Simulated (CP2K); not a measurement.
**Do energy and pressure agree? Two volumes of NaI (I4mm, 2 atoms in the cell)**

```
CELL_PARAMETERS angstrom
      4.58871     0.00000     0.00000
      2.29435     3.97394     0.00000
      2.29435     1.32465     3.74666
ATOMIC_POSITIONS crystal
  Na 0.00771 0.00771 0.99229
  I  0.50000 0.50000 0.50000
```

Method of the run: LDA (Pade form), GPW, DZVP-MOLOPT-SR-GTH basis, GTH-PADE potentials (GTH_POTENTIALS) run with CP2K.

Settings: CUTOFF = 2280 Ry; REL_CUTOFF = 60 Ry; SMEAR/METHOD = FERMI_DIRAC; ELECTRONIC_TEMPERATURE = 116.05 K; KPOINTS/SCHEME = MONKHORST-PACK 3 3 3; XC_FUNCTIONAL = PADE; Na/BASIS_SET = DZVP-MOLOPT-SR-GTH-q9; Na/POTENTIAL = GTH-PADE-q9; I/BASIS_SET = DZVP-MOLOPT-SR-GTH-q7; I/POTENTIAL = GTH-PADE-q7. This cutoff ends a ladder whose last two steps agree within 1 meV/atom.

The second cell is the first with its lattice scaled by 0.98, at the same fractional positions.

The starting cell has typed, rounded lattice constants, without a prior relaxation at this level. Its lattice was rescaled by up to half a per cent. One atom was moved a little off its site on purpose. Values carry the incompleteness of an atom-centred basis.

| cell | volume (Å³/atom) | pressure (GPa) | F less the first cell's (meV/atom) |
|---|---|---|---|
| first | 34.1606 | -1.22 | 0.00 |
| second | 32.1517 | -0.19 | ? |

Task: Estimate the energy of the second cell from the pressures, and the bulk modulus between the two volumes.

Result: With P = −dF/dV, the trapezoid gives ΔF ≈ −(P₁ + P₂)/2 · ΔV = −(-0.705 GPa) · (-2.0089 Å³) = -8.84 meV/atom (1 eV/Å³ = 160.22 GPa). The modulus at fixed fractional positions is B = −ΔP/Δln V = 17 GPa, a mean over the interval; zero pressure lies outside it, so this is not the modulus at equilibrium. P(V) is curved, so the trapezoid lies high by about |ΔV|³·B·(1 + B′)/(12·V̄²) = 0.33 meV/atom for an assumed B′ = 4, which leaves -9.17 meV/atom. The runs gave -9.23 meV/atom, a miss of 0.06 meV/atom. Cases were kept where this miss is small, so the page shows the method and is no test of it.

Left out of this page: 15 runs of the series outside the window shown, repeating another row's setting, or not comparable.
